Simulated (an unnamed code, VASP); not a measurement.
# Cross-check of TiSO between VASP and the unnamed code, part 2 of 2

Wanted: the spread between two codes on one cell, functional and k mesh. Of the first pair: The structure shown is the start of the unnamed-code relaxation below; VASP solves that cell, so the two are compared at the walk's first step.

VASP 6.6.1 and the unnamed code.

So far: The structure; the unnamed code: relaxation, RPBE; VASP: single point, RPBE, start cell, pair 1.

### Step 3. VASP: single point, RPBE, start cell, pair 1 (continued)

Level of this step: RPBE, no spin polarisation; plane waves and PAW (Ti_sv, S, O) (VASP).

Numbers of over 12 decimals in the logs are rounded to 6 here.

OUTCAR, selected parts (step 3):

```text
ion  position               nearest neighbor table
   1  0.000  0.000  0.326-   3 2.19   3 2.19   3 2.19   2 2.20   2 2.20   2 2.20
   2  0.333  0.667  0.282-   1 2.20   1 2.20   1 2.20
   3  0.667  0.333  0.370-   1 2.19   1 2.19   1 2.19

  LATTYP: Found a hexagonal cell.
 ALAT       =     3.1007590000
 C/A-ratio  =     9.3120700448

 Subroutine GETGRP returns: Found  6 space group operations
 (whereof  6 operations were pure point group operations)

The static configuration has the point symmetry C_3v.

 Found     10 irreducible k-points:

   k-points           NKPTS =     10   k-points in BZ     NKDIM =     10   number of bands    NBANDS=     18

   dimension x,y,z NGX =    24 NGY =   24 NGZ =  216
   dimension x,y,z NGXF=    48 NGYF=   48 NGZF=  432

   ENCUT  =  520.0 eV  38.22 Ry    6.18 a.u.   5.77  5.77 53.69*2*pi/ulx,y,z

   NELECT =      24.0000    total number of electrons

 k-points in reciprocal lattice and weights: Automatic mesh
   0.00000000  0.00000000  0.00000000       0.016
   0.12500000  0.00000000  0.00000000       0.094
   0.25000000  0.00000000  0.00000000       0.094
   0.37500000  0.00000000  0.00000000       0.094
   0.50000000  0.00000000  0.00000000       0.047
   0.12500000  0.12500000  0.00000000       0.094
   0.25000000  0.12500000  0.00000000       0.188
   0.37500000  0.12500000  0.00000000       0.188
   0.25000000  0.25000000  0.00000000       0.094
   0.37500000  0.25000000  0.00000000       0.094

 dipolmoment           0.000000      0.000000      0.134377 electrons x Angstroem

 average (electrostatic) potential at core
       1 -86.0322       2 -95.9867       3 -78.9183

 E-fermi :  -4.4102

 k-point     1 :       0.0000    0.0000    0.0000
  band No.  band energies     occupation
    ...
      8      -7.5587      2.00000
      9      -7.5587      2.00000
     10      -5.7943      2.00000
     11      -4.7319      1.99679
     12      -4.7319      1.99679
     13      -3.5291      0.00000
     14      -3.5291      0.00000
     15      -2.7875      0.00000
     16       0.2189      0.00000
     17       0.2189      0.00000
    ...

 k-point     2 :       0.1250    0.0000    0.0000
  band No.  band energies     occupation
    ...
      8      -7.9397      2.00000
      9      -7.4740      2.00000
     10      -5.7127      2.00000
     11      -5.4937      2.00000
     12      -5.1981      2.00000
     13      -3.4256      0.00000
     14      -3.0675      0.00000
     15      -2.6135      0.00000
     16      -0.3335      0.00000
     17       0.1475      0.00000
    ...

 k-point     3 :       0.2500    0.0000    0.0000
  band No.  band energies     occupation
    ...
      8      -8.3979      2.00000
      9      -7.3622      2.00000
     10      -7.0328      2.00000
     11      -5.6991      2.00000
     12      -5.4365      2.00000
     13      -3.6386      0.00000
     14      -2.5202      0.00000
     15      -2.2493      0.00000
     16      -0.6566      0.00000
     17       0.0843      0.00000
    ...

  Total        5.4795366      5.4795363      1.3305674     -0.0000010      0.0000000      0.0000000
  in kB       36.5151860     36.5151842      8.8667930     -0.0000068      0.0000000      0.0000000
  external PRESSURE =      27.2990544 kB  Pullay stress =       0.0000000 kB

  energy-cutoff  :      520.00
  volume of cell :      240.43
      direct lattice vectors                 reciprocal lattice vectors
     3.100759000  0.000000000  0.000000000     0.322501684  0.186196499  0.000000000
    -1.550380000  2.685336000  0.000000000     0.000000000  0.372392877  0.000000000
     0.000000000  0.000000000 28.874485000     0.000000000  0.000000000  0.034632652

 POSITION                                       TOTAL-FORCE (eV/Angst)
 -----------------------------------------------------------------------------------
      0.00000      0.00000      9.40315        -0.000000      0.000000      8.743913
     -0.00000      1.79022      8.13296         0.000000      0.000000     -4.902145
      1.55038      0.89511     10.67020        -0.000000      0.000000     -3.841768
 -----------------------------------------------------------------------------------
    total drift:                               -0.000926     -0.000001     -0.000564

  FREE ENERGIE OF THE ION-ELECTRON SYSTEM (eV)
  ---------------------------------------------------
  free  energy   TOTEN  =       -20.2857099002 eV

  energy  without entropy=      -20.2856310533  energy(sigma->0) =      -20.28567048

 vacuum level on the upper side and lower side of the slab         3.621         0.701

 total charge
# of ion       s       p       d       tot
------------------------------------------
    1        2.213   6.258   1.874  10.344
    2        1.365   2.552   0.000   3.917
    3        1.591   3.274   0.000   4.866
--------------------------------------------------
tot          5.169  12.084   1.874  19.127

[... 3 further parts left out ...]
```

This run has no spin polarisation, so a moment on Ti, if there is one, isn't seen.

### Step 4. Differences

Known differences besides the potentials themselves: the unnamed code cuts the interaction across the vacuum, VASP repeats the sheet with a dipole correction (LDIPOL); the cutoff is 420 eV in the unnamed code and 520 eV in VASP; the unnamed code makes its cores anew for this functional, VASP keeps those of its PBE data sets. Total energies have different zeros and are not compared.

Forces (eV/Å; atoms numbered as in POSCAR):

| atom | unnamed code x, y, z | VASP x, y, z |
| --- | --- | --- |
| Ti1 | 0.000, 0.000, 8.769 | 0.000, 0.000, 8.744 |
| S2 | 0.000, 0.000, -4.897 | 0.000, 0.000, -4.902 |
| O3 | 0.000, 0.000, -3.872 | 0.000, 0.000, -3.842 |

The forces differ by 13 meV/Å r.m.s., which is 0.4 % of the r.m.s. force of 3.578 eV/Å (both taken over all components). Where the cell holds vacuum, a pressure given here is an average over it and none of the material.

### Step 5. The unnamed code: relaxation, RPBE

This run makes the geometry at which the two programs are then compared.

The structure compared here is the end of the unnamed-code relaxation.

This is the run of step 2 again, met here at its other cell.

### Step 6. VASP: single point, RPBE, relaxed cell, pair 2

The same cell, functional, mesh and smearing now go to VASP, with its own data sets.

The input, INCAR:

```
SYSTEM = TiSO
PREC = Accurate
ENCUT = 520
EDIFF = 1E-06
NELM = 120
ISMEAR = -1
SIGMA = 0.05
LREAL = .FALSE.
ALGO = Normal
GGA = RP
NBANDS = 18
LASPH = .TRUE.
LORBIT = 11
LWAVE = .FALSE.
LCHARG = .FALSE.
ISIF = 2
LDIPOL = .TRUE.
IDIPOL = 3
DIPOL = 0.5 0.5 0.326
LVHAR = .TRUE.
GGA_COMPAT = .FALSE.
EFERMI = MIDGAP
NELMDL = -8
```

The input, POSCAR:

```
TiSO
1.0
    3.2022696323      0.0000000030      0.0000000000
   -1.6011348188      2.7732468499      0.0000000000
    0.0000000000      0.0000000000     28.8744851569
Ti S O
1 1 1
Direct
    0.0000000000      0.0000000000      0.3347766715
    0.3333333333      0.6666666667      0.2796339443
    0.6666666667      0.3333333333      0.3624489832
```

The input, KPOINTS:

```
Automatic mesh
0
Gamma
8 8 1
0 0 0
```

The projector-augmented-wave data sets are Ti_sv, S and O (PBE family, release 64).

Launch:

```sh
$ mpirun -np 1 vasp_std
```

What it wrote:

```text
[banner, memory and clock lines left out]
running    1 mpi-ranks, on    1 nodes
[...]
[... a notice as in an earlier step ...]

 LDA part: xc-table for (Slater+PW92), standard interpolation
 POSCAR, INCAR and KPOINTS ok, starting setup
[...]
entering main loop
       N       E                     dE             d eps       ncg     rms          rms(c)
DAV:   1     0.202950177149E+03    0.20295E+03   -0.11164E+04   448   0.104E+03
DAV:   2     0.596334983403E+01   -0.19699E+03   -0.19158E+03   482   0.268E+02
DAV:   3    -0.266182195875E+02   -0.32582E+02   -0.32425E+02   576   0.107E+02
DAV:   4    -0.281529253401E+02   -0.15347E+01   -0.15308E+01   494   0.225E+01
[...]
DAV:  27    -0.221028990372E+02   -0.32156E-05   -0.87340E-08   328   0.212E-03    0.733E-04
DAV:  28    -0.221029033276E+02   -0.42904E-05   -0.12098E-07   310   0.150E-03    0.856E-04
DAV:  29    -0.221029037272E+02   -0.39958E-06   -0.16862E-08   296   0.101E-03
   1 F= -.22102904E+02 E0= -.22102820E+02  d E =-.166745E-03
```

OUTCAR, selected parts (step 6):

```text
  Total        0.0477387      0.0477387     -0.0175015     -0.0000000      0.0000000     -0.0000000
  in kB        0.2982775      0.2982775     -0.1093515     -0.0000000      0.0000000     -0.0000000
  external PRESSURE =       0.1624012 kB  Pullay stress =       0.0000000 kB

 POSITION                                       TOTAL-FORCE (eV/Angst)
 -----------------------------------------------------------------------------------
      0.00000      0.00000      9.66650        -0.000000      0.000000     -0.031806
     -0.00000      1.84883      8.07429         0.000000      0.000000      0.003342
      1.60113      0.92442     10.46553         0.000000     -0.000000      0.028465
 -----------------------------------------------------------------------------------
    total drift:                                0.000000      0.000000     -0.000673

  FREE ENERGIE OF THE ION-ELECTRON SYSTEM (eV)
  ---------------------------------------------------
  free  energy   TOTEN  =       -22.1029037272 eV

  energy  without entropy=      -22.1027369820  energy(sigma->0) =      -22.10282035

[... 1 part as in an earlier step ...]

[... 2 further parts left out ...]
[key lines of the parts left out:]
E-fermi :  -3.0074
```

### Step 7. Differences

Both answers:

| quantity | unnamed code | VASP | difference |
| --- | --- | --- | --- |
| gap on the k mesh (eV) | 0.644 | 0.639 | +0.005 |

The largest component of a force difference here is 32 meV/Å. A gap on the mesh is an upper bound, since the band edges may lie between its points. Where the cell holds vacuum, a pressure given here is an average over it and none of the material.

### Step 8. Results

```json
{"r.m.s. force difference (single point, RPBE, start cell, pair 1)": "0.37 % of the r.m.s. force", "r.m.s. force difference (single point, RPBE, relaxed cell, pair 2)": "15 meV/Å"}
```

**Reading.** The r.m.s. force difference is 15 meV/Å (single point, RPBE, relaxed cell, pair 2), beyond the 12 meV/Å picked in this series as the mark of a large difference. What causes the difference of the single point, RPBE, relaxed cell, pair 2 pair stays open here. How closely two codes agree says nothing of how well the functional describes the real material.

[Lines on the potential files, build, host, timing and source positions are cut from VASP's logs without a mark.]

[Logs are printed without paths, hosts, clocks, repeated set-up lines and the standing remarks that a program may print on its own settings, such as how far it seeks lower states.]

[Hosts, paths, dates, database ids (printed as entryN), source tags and the programs' standing remarks are cut or masked in the printed files.]

[VASP runs that did not converge can be left out without a line of their own.]
